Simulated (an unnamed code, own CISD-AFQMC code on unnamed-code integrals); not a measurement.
CH4Si, SMILES `C[SiH]` (charge 0, multiplicity 1).

Cartesian coordinates (Å):
SMILES: C[SiH]
```xyz
6

C     -0.5234    -0.0780    -0.0423
Si     1.2502    -0.7292    -0.2556
H     -1.2895    -0.7940    -0.3395
H     -0.6548     0.8437    -0.6222
H     -0.6905     0.2056     1.0042
H      1.9079     0.5519     0.2554
```
Charge 0, spin multiplicity 1.

Frozen-core correlation energies in cc-pVDZ at a geometry from B3LYP-D3(BJ)/def2-TZVP, on an HF energy of -329.06616 Ha (<S^2> = 0.00, restricted and unstable towards unrestricted orbitals). Wave-function levels are from the unnamed code, the walk from an own CISD-AFQMC code on the unnamed code integrals (time step 0.005/Ha, trial state from CCSD amplitudes, largest double 0.11).

```json
[
 {"level": "MP2", "correlation energy (mHa)": "-232.4"},
 {"level": "CCSD", "correlation energy (mHa)": "-272.0"},
 {"level": "CCSD(T)", "correlation energy (mHa)": "-279.2"},
 {"level": "CCSDT(Q)", "correlation energy (mHa)": "-280.5"}
]
```

Task: What correlation energy does phaseless AFQMC give, and where does it lie among these levels?

Result: -280.2 ± 0.4 mHa (one standard error). AFQMC minus each level: MP2 -47.8 mHa, CCSD -8.2 mHa, CCSD(T) -1.0 mHa, CCSDT(Q) +0.3 mHa.
